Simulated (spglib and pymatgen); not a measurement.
TbReB4 in Pbam

Space group Pbam (No. 55); a = 5.979 Å, b = 11.558 Å, c = 3.619 Å, α = β = γ = 90.00°

```json
[
 {"atom": "Tb", "site": "4h", "symmetry": "..m", "x": "0.3737", "y": "0.3497", "z": "0.5000"},
 {"atom": "Re", "site": "4h", "symmetry": "..m", "x": "0.3674", "y": "0.0870", "z": "0.5000"},
 {"atom": "B", "site": "4g", "symmetry": "..m", "x": "0.2133", "y": "0.1845", "z": "0.0000"},
 {"atom": "B", "site": "4g", "symmetry": "..m", "x": "0.1374", "y": "0.0315", "z": "0.0000"},
 {"atom": "B", "site": "4g", "symmetry": "..m", "x": "0.1137", "y": "0.4529", "z": "0.0000"},
 {"atom": "B", "site": "4g", "symmetry": "..m", "x": "0.0231", "y": "0.3084", "z": "0.0000"}
]
```

Task: How many optical modes are there at Γ, of which symmetry, and which show in IR and Raman spectra?

Result: Point group mmm, 24 atoms in the primitive cell, 72 modes. Γ = 12Ag + 12B1g + 6B2g + 6B3g + 6Au + 6B1u + 12B2u + 12B3u. Acoustic: B1u + B2u + B3u. IR active: 5B1u + 11B2u + 11B3u. Raman active: 12Ag + 12B1g + 6B2g + 6B3g. Silent: 6Au. (Labels as in phonopy's character tables, standard setting.)

Structure: Materials Project mp-1192121, relaxed with DFT. By spglib and pymatgen, symprec 0.01 Å.
